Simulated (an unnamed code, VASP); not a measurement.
# Cross-check of HfCl2 (2H-HfCl2 5 layers, 2H (AA')) between VASP and the unnamed code

Aim: how closely do two programs agree when they are given the same cell, functional and k mesh? Of the first pair: The structure shown is the start of the unnamed-code relaxation below; VASP solves that cell, so the two are compared at the walk's first step.

Calculated with the unnamed code; plane waves, with VASP 6.6.1 beside it; PBE with D3(BJ).

**1. The structure**

The cell holds 15 atoms: 10 Cl and 5 Hf. Its edges and angles: a = 3.561 Å, b = 3.561 Å, c = 90.842 Å, α = 90.0°, β = 90.0°, γ = 120.0°. Vacuum lies along c.

**2. The unnamed code: relaxation, PBE with D3(BJ)**

The unnamed code runs on its default PAW (the set named soft_2) files.

The two programs are compared at the cell with which this relaxation starts, whose forces are those of its first step.

Contents of input.yaml:

```yaml
crystal:
  lattice:
    - [3.5607, 0.0, 0.0]
    - [-1.78035, 3.0836566553, 0.0]
    - [0.0, 0.0, 90.8422673026]
  atoms:
    - { symbol: Cl, position: [0.3333333333, 0.6666666667, 0.3351963893] }
    - { symbol: Hf, position: [0.0, 0.0, 0.3545070779] }
    - { symbol: Cl, position: [0.3333333333, 0.6666666667, 0.3738177664] }
    - { symbol: Cl, position: [0.0, 0.0, 0.4079428504] }
    - { symbol: Hf, position: [0.3333333333, 0.6666666667, 0.427253539] }
    - { symbol: Cl, position: [0.0, 0.0, 0.4465642275] }
    - { symbol: Cl, position: [0.3333333333, 0.6666666667, 0.4806893115] }
    - { symbol: Hf, position: [0.0, 0.0, 0.5] }
    - { symbol: Cl, position: [0.3333333333, 0.6666666667, 0.5193106885] }
    - { symbol: Cl, position: [0.0, 0.0, 0.5534357725] }
    - { symbol: Hf, position: [0.3333333333, 0.6666666667, 0.572746461] }
    - { symbol: Cl, position: [0.0, 0.0, 0.5920571496] }
    - { symbol: Cl, position: [0.3333333333, 0.6666666667, 0.6261822336] }
    - { symbol: Hf, position: [0.0, 0.0, 0.6454929221] }
    - { symbol: Cl, position: [0.3333333333, 0.6666666667, 0.6648036107] }
  periodic: [true, true, false]
kpoints:
  mp_grid: { grid: [12, 12, 1] }
hamiltonian:
  xc: pbe
  dispersion: d3bj
scf:
  occupations: { method: fermi_dirac, width: 0.05 }
  convergence: { dr2_threshold: 1.0e-09 }
relax:
  f_tol: 0.004
  max_steps: 90
  cell: {}
output:
  write_potential: true
  write_density: true
  volumetric_format: npy
```

Launch:

```bash
$ dft run input.yaml --threads 4 --pin off --max-ram 16384MiB --backend cpu --events-out ev --progress --plain --runs-dir out
```

Numbers of over 12 decimals in the logs are rounded to 6 here.

The log of the run:

```text
Warning: relax.cell: scf.convergence.dr2_threshold = 1e-9 eV is looser than the 9.40212089977e-11 eV advised for a relaxation that steers and ends on the stress (1e-10 eV for each atom of the cell: 15, times the square of relax.cell.stress_2d_tol = 0.05 N/m over 39.9 Å (the atoms' height at the walk's start and 5 Å past either face), 1.252e-2 GPa, over a crystal's default 0.05). What an SCF threshold leaves in a stress goes as its square root, and in the free energy as the threshold itself, and one threshold admits the most on a small cell: [figures from the program's tests cut] Set scf.convergence.dr2_threshold to 9.40212089977e-11 eV or tighter. [rest of the remark cut]
Engine: dft, aarch64-unknown-linux-gnu
Pseudopotentials: kind: paw
Pseudopotential: Cl, paw, valence charge 7, recommended cutoff 420 eV (normal), Cl.paw
Pseudopotential: Hf, paw, valence charge 26, recommended cutoff 420 eV (normal), Hf.paw
Functional definition: PBE
  parameter kappa = 0.804
  parameter beta = 0.066725
  exchange = pbe_x(kappa = kappa, mu = beta*pi^2/3)
  correlation = pbe_c(beta = beta)
Crystal: 15 atoms, lattice volume = 997.446 Å³
Basis set: ecut = 420 eV, 19221 PW (Γ), exchange–correlation on 48×48×1250 points (8 copies of the dense FFT grid, shifted against one another)
Bands: 120, of which v1, the nominal top of the filled ones, is band 100 counted from 1 (99 counted from 0)
Symmetry: 12 space group operations
Space group: P-6m2 (ITA 187), of the structure as read, at distance tolerance 1.0e-4 Å
k-points: 19 of 144 (time reversal used)
Non-local potential: Cl, projectors of the file, l = 0: 2, l = 1: 2, l = 2: 2
Non-local potential: Hf, projectors of the file, l = 0: 3, l = 1: 2, l = 2: 2, l = 3: 3
PAW form: soft (Blöchl's): semilocal exchange-correlation on the pseudo side does not see the compensation charge
PAW one-centre angular grid: Cl, 110 points (default); XC on 64 Gauss nodes
PAW one-centre angular grid: Hf, 590 points (default); XC on 64 Gauss nodes
Initial density: superposition of atomic densities (neutral atoms: chi_scale 0, normalization atom), corrected by the library's trained network
Initial wavefunctions: pseudopotential atomic-orbital guess
Functional: x = pbe(κ = 0.804, μ = 0.219515), c = pbe(β = 0.066725)
SCF iter   1: F=—  HF=-89426.412930 eV  |F-HF|=—  |Δ(HF+E_count)|=         —  Δρ=2.56e-3  dr2=8.39e-2  ethr=1.77e-3  ⟨swp⟩=10.5  Hψ=12004  notcnv=0
preconditioner: auto → Resta (q_TF=auto, 2.087 Å⁻¹)  ε∞=2.4  [insulator: Δε(μ)=0.990 eV  Ē_g=12.410 eV  σ=0.050 eV  W_gap=1.00  n_scr=138 (ndim 8)  ℏωp=14.9 eV  f_vac=0.644  D(μ)=0.00/eV (n_scr^D=0)  ε∞_Penn≈2.4  vacuum switching on, ρ_ref=1.1e-2 e/Å³]
SCF iter   2: F=—  HF=-89426.411521 eV  |F-HF|=—  |Δ(HF+E_count)|=   1.41e-3  Δρ=1.25e-3  dr2=1.78e-2  ethr=4.19e-5  ⟨swp⟩=3.1  Hψ=6366  notcnv=0  defer=138
SCF iter   3: F=—  HF=-89426.414362 eV  |F-HF|=—  |Δ(HF+E_count)|=   2.84e-3  Δρ=4.45e-4  dr2=4.31e-3  ethr=8.88e-6  ⟨swp⟩=3.3  Hψ=4640  notcnv=0  defer=138
SCF iter   4: F=—  HF=-89426.413725 eV  |F-HF|=—  |Δ(HF+E_count)|=   6.37e-4  Δρ=1.66e-4  dr2=3.22e-4  ethr=2.16e-6  ⟨swp⟩=3.0  Hψ=4766  notcnv=0  defer=138
SCF iter   5: F=—  HF=-89426.413770 eV  |F-HF|=—  |Δ(HF+E_count)|=   4.43e-5  Δρ=4.59e-5  dr2=2.77e-5  ethr=1.61e-7  ⟨swp⟩=3.2  Hψ=4910  notcnv=0  defer=138
SCF iter   6: F=—  HF=-89426.413677 eV  |F-HF|=—  |Δ(HF+E_count)|=   9.31e-5  Δρ=1.44e-5  dr2=4.23e-6  ethr=1.38e-8  ⟨swp⟩=2.9  Hψ=4784  notcnv=0  defer=138
SCF iter   7: F=—  HF=-89426.413525 eV  |F-HF|=—  |Δ(HF+E_count)|=   1.52e-4  Δρ=7.17e-6  dr2=3.92e-7  ethr=2.11e-9  ⟨swp⟩=3.0  Hψ=4321  notcnv=0  defer=141
SCF iter   8: F=—  HF=-89426.413526 eV  |F-HF|=—  |Δ(HF+E_count)|=   6.89e-7  Δρ=2.29e-6  dr2=1.03e-7  ethr=1.96e-10  ⟨swp⟩=3.2  Hψ=5303  notcnv=0  defer=141
SCF iter   9: F=—  HF=-89426.413526 eV  |F-HF|=—  |Δ(HF+E_count)|=   4.29e-8  Δρ=7.43e-7  dr2=5.08e-9  ethr=5.17e-11  ⟨swp⟩=2.7  Hψ=4480  notcnv=0  defer=141
SCF iter  10: F=-89426.413526 eV  HF=-89426.413526 eV  |F-HF|=7.83e-9  |Δ(HF+E_count)|=   2.31e-9  Δρ=2.65e-7  dr2=7.47e-10  ethr=1.00e-12  ⟨swp⟩=12.1  Hψ=18920  notcnv=0
SCF 1 converged in 10 iterations: F = -89426.413526 eV  dr2 = 7.47e-10
  greatest PAW one-centre occupation: 0.998 electrons in one spin orbital (limit 2), on the Hf atom at site 1 (counted from 0), in its partial waves of l = 3
[...]
SCF converged after 6 iterations
Free energy (F): -89428.527002 eV
Harris-Foulkes:  -89428.527002 eV  (|F-HF|=3.73e-9)
Internal energy: -89428.526962 eV  (E = F + TS)
E sigma→0 (E₀):  -89428.526982 eV
Entropy (-TS):   -0.000040 eV (-0.003 meV/atom)
Fermi energy:    -3.290819 eV
--- Per-component energies (eV) ---
  E_band       = -3934.258643
  E_kinetic    = 3738.823142
  E_local      = -4602571.173109  (includes V_loc(G=0)·N_el)
  E_nonlocal   = -5938.871470
  E_hartree    = 2298113.356224
  E_xc         = -2573.423411
  E_vxc        = -2555.802909  (∫ρ·V_xc dr)
  E_paw        = -41223.054309  (= ΣΔE_a)
  E_vpaw       = 7166.029543  (= ΣTr[D̂ρ^β])
  E_aug_tail   = 0.000881  (compensation charges beyond the density's cutoff)
  E_ewald      = 2261030.072847
  E_disp       = -4.257757  (pairwise vdW)
  E_smearing   = -0.000040  (= −TS)
  E_closure    = -0.000000  (closes the sum)
  Σ components = -89428.527002   (vs F -89428.527002, Δ=0.00e0)
--- Forces (eV/Å), atoms counted from 1 ---
  atom   1  Cl    -0.00000000    -0.00000000    -0.00082097
  atom   2  Hf     0.00000000     0.00000000    -0.00011243
  atom   3  Cl    -0.00000000    -0.00000000     0.00110584
  atom   4  Cl    -0.00000000     0.00000000    -0.00124366
  atom   5  Hf     0.00000000     0.00000000     0.00002912
  atom   6  Cl    -0.00000000     0.00000000     0.00090877
  atom   7  Cl     0.00000000    -0.00000000    -0.00091502
  atom   8  Hf     0.00000000    -0.00000000     0.00000000
  atom   9  Cl     0.00000000    -0.00000000     0.00091502
  atom  10  Cl    -0.00000000     0.00000000    -0.00090877
  atom  11  Hf     0.00000000     0.00000000    -0.00002912
  atom  12  Cl    -0.00000000     0.00000000     0.00124366
  atom  13  Cl    -0.00000000    -0.00000000    -0.00110584
  atom  14  Hf    -0.00000000    -0.00000000     0.00011243
  atom  15  Cl    -0.00000000    -0.00000000     0.00082097
  max |Σ_I F_I| component: 1.16e-17 eV/Å
--- 2D stress c σ (N/m, compression-positive) ---
        0.012348       0.000000       0.000000
       -0.000000       0.012348       0.000000
        0.000000       0.000000       0.000000
  P = ½ c Tr σ = 0.0123 N/m
--- Band table (eV; the first three rows and the last of 19) ---
  k-point 0: bands = [... 96 lower, -4.6955, -4.5399, -4.3859, -4.2771, -2.3732, -2.3732, -2.3600, -2.3600, ... 16 higher]
  k-point 1: bands = [... 96 lower, -4.6483, -4.5263, -4.4071, -4.3242, -2.4890, -2.4868, -2.4723, -2.4580, ... 16 higher]
  k-point 2: bands = [... 96 lower, -4.5975, -4.5601, -4.5268, -4.5062, -2.7491, -2.6979, -2.6094, -2.5035, ... 16 higher]
  k-point 18: bands = [... 96 lower, -3.7319, -3.7090, -3.6850, -3.6662, -1.6414, -1.5158, -1.3351, -1.1379, ... 16 higher]
  the weakly bound empty levels are not read free of the cell's end (no_gap_told)
--- Relaxed structure (9 steps of the walk, 9 accepted, 1 SCFs on fresh bases) ---
  F+E_penalty+E_count = -89428.52700173 eV   max|allowed force component| = 1.244e-3 eV/Å   (the final SCF, on the basis selected at the relaxed cell)
  cell:  # Å, volume = 864.9622 Å³
    - [3.315807, 0, 0.0]
    - [-1.657904, 2.871573, 0.0]
    - [0.0, 0.0, 90.8422673026]
  atoms:
    - { symbol: Cl, position: [0.333333, 0.666667, 0.337439] }
    - { symbol: Hf, position: [0, -2.0395208157718868e-17, 0.356548] }
    - { symbol: Cl, position: [0.333333, 0.666667, 0.375604] }
    - { symbol: Cl, position: [0, -2.039520815771884e-17, 0.409287] }
    - { symbol: Hf, position: [0.333333, 0.666667, 0.428327] }
    - { symbol: Cl, position: [0, -2.039520815771884e-17, 0.447366] }
    - { symbol: Cl, position: [0.333333, 0.666667, 0.480962] }
    - { symbol: Hf, position: [0.0, -2.039520815771886e-17, 0.500000] }
    - { symbol: Cl, position: [0.333333, 0.666667, 0.519038] }
    - { symbol: Cl, position: [0, -2.039520815771884e-17, 0.552634] }
    - { symbol: Hf, position: [0.333333, 0.666667, 0.571673] }
    - { symbol: Cl, position: [0, -2.039520815771884e-17, 0.590713] }
    - { symbol: Cl, position: [0.333333, 0.666667, 0.624396] }
    - { symbol: Hf, position: [0, -2.0395208157718868e-17, 0.643452] }
    - { symbol: Cl, position: [0.333333, 0.666667, 0.662561] }
```

Elapsed: 13 min, on 4 threads of Arm Neoverse V2, shared host; peak memory 3.2 GiB.

In the SCF lines HF is the Harris–Foulkes energy and dr2 the Hartree energy of the density residual, in eV; the loop may stop once dr2 is under the threshold and the program's other checks hold. Hψ counts applications of the Hamiltonian.

[end of part 1 of 2]

[Lines on the potential files, build, host, timing and source positions are cut from VASP's logs without a mark.]

[Logs are printed without paths, hosts, clocks, repeated set-up lines and the standing remarks that a program may print on its own settings, such as how far it seeks lower states.]

[Hosts, paths, dates, database ids (printed as entryN), source tags and the programs' standing remarks are cut or masked in the printed files.]

[VASP runs that did not converge can be left out without a line of their own.]
